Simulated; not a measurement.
# SrAgB in the AlB2 type: Migdal–Eliashberg transition temperature, part 2 of 3

Aim: the phonon-mediated transition temperature of SrAgB in the AlB2 type at ambient pressure, over a range of μ*. The cell shown first is a relaxed one, from steps not shown here.

DFT PBE, scalar-relativistic, plane waves, PAW; PAW set soft_1.

So far, log mean phonon energy ħω_log (meV): step 2 (electron–phonon run: q 3×3×2, k 6×6×6, scattering 12×12×8) 14.6.

The structure was built from a prototype and need not be the compound's stable phase.

## (3) Coupling and resistivity: scattering mesh 18×18×12

The next rung changes the scattering mesh, which samples the Fermi surface.

input.yaml

```yaml
crystal:
  lattice:
    - [4.0189859024, -2.6054e-06, 0.0]
    - [-2.0094906949, 3.4805451916, 0.0]
    - [0.0, 0.0, 4.510162054]
  atoms:
    - { symbol: Sr, position: [0.0, 0.0, 0.0] }
    - { symbol: B, position: [0.3333333333, 0.6666666667, 0.5] }
    - { symbol: Ag, position: [0.6666666667, 0.3333333333, 0.5] }
kpoints:
  mp_grid: { grid: [6, 6, 6] }
hamiltonian:
  xc: pbe
  pseudopotentials: { kind: paw, paw: { folder: soft_1 } }
scf:
  occupations: { method: methfessel_paxton, width: 0.2 }
output:
  eigenvalues: true
phonons:
  method: dfpt
  qmesh: [3, 3, 2]
  temperatures: { t_max: 1000, t_step: 50 }
  qpath:
    path:
      - [[0.0, 0.0, 0.0], [0.5, 0.0, 0.0], [0.33333333, 0.33333333, 0.0], [0.0, 0.0, 0.0], [0.0, 0.0, 0.5], [0.5, 0.0, 0.5], [0.33333333, 0.33333333, 0.5], [0.0, 0.0, 0.5]]
      - [[0.5, 0.0, 0.5], [0.5, 0.0, 0.0]]
      - [[0.33333333, 0.33333333, 0.5], [0.33333333, 0.33333333, 0.0]]
    npoints: 10
  electrical_resistivity:
    mesh: [18, 18, 12]
    temperatures: [20.0, 50.0, 77.0, 100.0, 150.0, 200.0, 300.0, 400.0, 600.0, 800.0]
  superconductivity: { mesh: [18, 18, 12] }
```

Run with:

```
$ dft run input.yaml --threads 4 --pin off --max-ram 12288MiB --backend cpu --events-out ev --progress --plain --runs-dir out
```

Numbers of over 12 decimals in the logs are rounded to 6 here.

Output:

```text
[...]
Crystal: 3 atoms, lattice volume = 63.089 Å³
Basis set: ecut = 420 eV, 1239 PW (Γ), exchange–correlation on 54×54×64 points (8 copies of the dense FFT grid, shifted against one another)
Bands: 20, of which v1, the nominal top of the filled ones, is band 16 counted from 1 (15 counted from 0)
Symmetry: 12 space group operations
k-points: 28 of 216 (time reversal used)
[...]
SCF iter   1: F=—  HF=-11294.845558 eV  |F-HF|=—  |Δ(HF+E_count)|=         —  Δρ=1.91e-1  dr2=3.42e1  ethr=3.10e-3  ⟨swp⟩=6.9  Hψ=3279  notcnv=0
[...]
SCF iter  13: F=-11289.736103 eV  HF=-11289.736103 eV  |F-HF|=0.00e0  |Δ(HF+E_count)|=  3.64e-12  S|Δr|=    0.00e0  Δρ=6.48e-8  dr2=4.76e-12  ethr=1.00e-12  ⟨swp⟩=7.5  Hψ=2821  notcnv=0
SCF 1 converged in 13 iterations: F = -11289.736103 eV  dr2 = 4.76e-12
[...]
SCF iter   5: F=-11289.736103 eV  HF=-11289.736103 eV  |F-HF|=1.82e-12  |Δ(HF+E_count)|=  1.82e-12  S|Δr|=    0.00e0  Δρ=8.95e-8  dr2=2.62e-12  ethr=1.00e-12  ⟨swp⟩=2.8  Hψ=1629  notcnv=0
SCF 2 converged in 5 iterations: F = -11289.736103 eV  dr2 = 2.62e-12
[...]
NSCF: frozen V_eff on 28 k-points
[...]
SCF iter   1: F=—  HF=-11294.845558 eV  |F-HF|=—  |Δ(HF+E_count)|=         —  Δρ=1.91e-1  dr2=3.42e1  ethr=3.10e-3  ⟨swp⟩=6.9  Hψ=3279  notcnv=0
[...]
SCF iter  13: F=-11289.736103 eV  HF=-11289.736103 eV  |F-HF|=0.00e0  |Δ(HF+E_count)|=  3.64e-12  S|Δr|=    0.00e0  Δρ=6.49e-8  dr2=4.80e-12  ethr=1.00e-12  ⟨swp⟩=2.9  Hψ=1169  notcnv=0
SCF 3 converged in 13 iterations: F = -11289.736103 eV  dr2 = 4.80e-12
[...]
SCF converged after 13 iterations
[...]
Free energy (F): -11289.736103 eV
[...]
Internal energy: -11289.741808 eV  (E = F + TS)
E sigma→0 (E₀):  -11289.737529 eV
Entropy (-TS):   0.005706 eV (1.902 meV/atom)
Fermi energy:    10.237165 eV
[...]
--- Band table (eV; the first three rows and the last of 28) ---
  k-point 0: bands = [... 12 lower, 5.1926, 5.1926, 10.0355, 11.5841, 11.7909, 11.7909, 13.5172, 15.2711]
  k-point 1: bands = [... 12 lower, 5.1871, 5.1871, 9.0685, 11.9665, 11.9665, 12.3515, 13.7805, 14.6944]
  k-point 2: bands = [... 12 lower, 5.1723, 5.3518, 7.7243, 12.4296, 12.4296, 13.2271, 14.1733, 14.1733]
  k-point 27: bands = [... 12 lower, 5.0600, 6.6961, 6.9589, 8.8730, 10.0598, 10.9832, 15.8415, 15.9237]
[...]
ASR residual: 2.234e-5 → 0.000e0 eV/Å²; symmetrization residual: 2.682e-7 eV/Å²
  ASR residual per site (eV/Å²): 2.23e-5 1.09e-5 1.46e-5
  Γ frequencies (cm⁻¹): 0.00 0.00 0.00 113.69 113.69 133.67 183.63 314.91 314.91
--- Phonons (arbitrary-q DFPT): 6 irreducible q on the 3×3×2 mesh ---
[...]
interpolated dispersion: 93 rows × 9 modes
[...]
--- Electrical resistivity: potentials and phonons of a 3×3×2 supercell ---
[...]
at the Fermi level of each mesh (of a tensor a third of its trace):
[...]
18×18×12                     1.3142              5.2107    1.1136    1.3313          14.458
          9×9×6                     1.3156              5.2769    1.1321    1.3419          14.877
  resistivity on the deck's mesh, µΩ·cm:
[...]
20.00     2.4189e-1              no     1.7716e-1     1.7716e-1     3.7136e-1       4.0640e-1         2.7204e-1
     50.00      4.3192e0              no      2.6785e0      2.6785e0      7.6006e0        5.4748e0          4.4048e0
     77.00      1.1144e1              no      6.4695e0      6.4695e0      2.0494e1        1.2836e1          1.1111e1
    100.00      1.7588e1              no      1.0030e1      1.0030e1      3.2703e1        1.9614e1          1.7384e1
    150.00      3.1815e1              no      1.8046e1      1.8046e1      5.9355e1        3.4596e1          3.1244e1
    200.00      4.5810e1              no      2.6047e1      2.6047e1      8.5335e1        4.9434e1          4.4903e1
    300.00      7.3029e1              no      4.1746e1      4.1746e1      1.3560e2        7.8504e1          7.1500e1
    400.00      9.9346e1              no      5.7074e1      5.7074e1      1.8389e2        1.0673e2          9.7257e1
    600.00      1.4890e2              no      8.6290e1      8.6290e1      2.7413e2        1.6022e2          1.4596e2
    800.00      1.9449e2              no      1.1308e2      1.1308e2      3.5730e2        2.1007e2          1.9106e2
[...]
not converged in the mesh (λ; the resistivity at 20 K by 12.37 %; the resistivity at 50 K by 9.34 %; the resistivity at 77 K by 10.54 %; the resistivity at 100 K by 11.01 %; the resistivity at 150 K by 11.73 %; the resistivity at 200 K by 12.38 %; the resistivity at 300 K by 13.61 %; the resistivity at 400 K by 14.83 %; the resistivity at 600 K by 17.27 %; the resistivity at 800 K by 18.85 %): between neighbouring  [...]
  vibrations of 18 cells: unjudged by the run; compare a larger repeat
[...]
--- Superconductivity: potentials and phonons of a 3×3×2 supercell ---
           mesh         λ    ħω_log (meV)  μ* declared at (meV)
       18×18×12    1.1136          14.458               19.658
          9×9×6    1.1321          14.877               19.744
  λ by the species' shares of the modes' patterns: Sr 0.2773, B 0.5220, Ag 0.3143
[...]
0.08     14.784        16.195        15.682        15.812        16.749        16.785         16.806
      0.10     13.641        14.815        14.106        14.210        15.200        15.223         15.243
      0.12     12.512        13.490        12.611        12.698        13.728        13.744         13.761
      0.13     11.954        12.846        11.895        11.976        13.021        13.036         13.051
      0.14     11.401        12.214        11.201        11.276        12.334        12.349         12.361
      0.16     10.310        10.986         9.877         9.946        11.021        11.039         11.044
      0.20      8.214         8.674         7.496         7.566         8.639         8.675          8.663
[...]
not converged in the mesh (the transition temperature): between neighbouring meshes, the two finest first, λ moves by 1.66 % and the anisotropic transition temperature over the full bandwidth at μ* = 0.13 by 5.36 %; converged means that the two finest part by at most 2.00 % and 5.00 %
  vibrations of 18 cells: unjudged by the run; compare a larger repeat
[...]
```

The job ended after 5.2 min (4 threads of Intel Xeon Platinum 8488C (Sapphire Rapids), shared host; peak memory 4 GiB).

This step gave:

```yaml
resistivity_at_300_k: 73.03 μΩ cm, mean of the axes
coupling_constant_lambda: 1.114
density_of_states_at_the_fermi_level: 1.314 states/eV a spin and cell
log_mean_phonon_energy_omega_log: 14.46 meV
transport_coupling_constant_lambda_tr: 1.44, 1.44, 1.114 (xx, yy, zz)
drude_plasma_energy: 6.011, 6.011, 3.031 eV (xx, yy, zz)
resistivity_times_mean_free_path: 8.979, 8.979, 16.64 × 10⁻¹⁶ Ω m² (xx, yy, zz)
second_moment_phonon_energy_omega: 19.66 meV
```

Transition temperatures:

```
  μ*  McMillan Tc (K)  Allen–Dynes Tc (K)  isotropic Fermi-surface Tc (K)  isotropic full bandwidth Tc (K)  anisotropic Fermi-surface Tc (K)  anisotropic full bandwidth Tc (K)  anisotropic narrow window Tc (K)
0.08             14.8                16.2                            15.7                             15.8                              16.7                               16.8                              16.8
 0.1             13.6                14.8                            14.1                             14.2                              15.2                               15.2                              15.2
0.12             12.5                13.5                            12.6                             12.7                              13.7                               13.7                              13.8
0.13               12                12.8                            11.9                               12                                13                                 13                              13.1
0.14             11.4                12.2                            11.2                             11.3                              12.3                               12.3                              12.4
0.16             10.3                  11                            9.88                             9.95                                11                                 11                                11
 0.2             8.21                8.67                             7.5                             7.57                              8.64                               8.67                              8.66
```

For the log mean phonon energy ħω_log, step 2 gave 14.6 meV; this run, with scattering mesh 18×18×12, gives 14.5 meV.

(Part 2 of 3 ends here.)

[Logs are printed without paths, hosts, clocks, repeated set-up lines and the standing remarks that a program may print on its own settings, such as how far it seeks lower states.]

[Hosts, paths, dates, database ids (printed as entryN), source tags and the programs' standing remarks are cut or masked in the printed files.]
